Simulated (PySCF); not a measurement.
Si(F)2(Br)(Me) (CH3BrF2Si), SMILES C[Si](F)(F)Br.

Geometry optimised at PBE0-D3(BJ)/def2-SVP.

Two levels are set side by side: PBE/def2-TZVP (PySCF) and CAM-B3LYP/def2-TZVP (PySCF). Same geometry, gas phase. Differences are taken from unrounded values.

```tsv
quantity	CAM-B3LYP
orbital gap (eV)	11.73
highest occupied level (eV)	-10.33
lowest empty level (eV)	1.40
dipole moment (D)	2.38
mean polarisability (bohr³)	52.0
```

Q: What does PBE give, and how far is it from CAM-B3LYP? (The exact figures need the calculation; the answer reports its results.)

A: 
```
quantity                       PBE  PBE minus CAM-B3LYP
---------------------------  -----  -------------------
orbital gap (eV)              7.17                -4.57
highest occupied level (eV)  -7.66                 2.68
lowest empty level (eV)      -0.49                -1.89
dipole moment (D)             2.28                -0.10
mean polarisability (bohr³)   54.7                  2.7
```

Without exact exchange PBE keeps part of each electron's self-repulsion, which lifts occupied levels and narrows the gap. Loosely held outer electrons make PBE densities more polarisable. Differences between two approximate levels are no errors against the true value.

Rough cost on one machine, each run with all the roots and properties that it gave: CAM-B3LYP against PBE within a factor of 2.
